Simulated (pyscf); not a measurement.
Optimised with ωB97X-D3(BJ)/def2-SVP in PySCF.

Q: Estimate by transition-state theory the rate constant of H₃C–CH₂–O–SiH₂–OH (SMILES CCO[SiH2]O) + H₂ (SMILES [H][H]) -> H₃C–CH₂–O–SiH₃ (SMILES CCO[SiH3]) + H₂O (SMILES O) (singlet surface; O–Si, H–H broken, H–Si, H–O formed) at 900 K, with ωB97M-D3(BJ)/def2-TZVP energies (ideal gas, 1 atm, RRHO with modes under 100 cm⁻¹ raised to 100, one conformer, R ln 2 for rigid chiral ones; no tunnelling).

A: The electronic barrier is 52.2 kcal/mol and the thermal terms add +29.3, so ΔG‡ = 81.5 kcal/mol. With k_BT/h = 1.88e+13 s⁻¹ and RT = 1.788 kcal/mol, and a volume of 1.23e-19 cm³ per molecule at 1 atm, k = 3.8e-26 cm³ molecule⁻¹ s⁻¹. Wigner's tunnelling factor for 1240i cm⁻¹ would be 1.16. A shift of 1 kcal/mol in the barrier changes k by a factor 1.7. H₃C–CH₂–O–SiH₂–OH lies 34.2 kcal/mol over its isomer H₃C–Si(CH₃)(OH)–OH, and others may lie lower still (electronic energy, ωB97M-D3(BJ)). H₃C–CH₂–O–SiH₃ lies 18.1 kcal/mol over its isomer H₃C–CH₂–SiH₂–OH, and others may lie lower still (electronic energy, ωB97M-D3(BJ)). One saddle was located; it need not be the lowest between these sides.
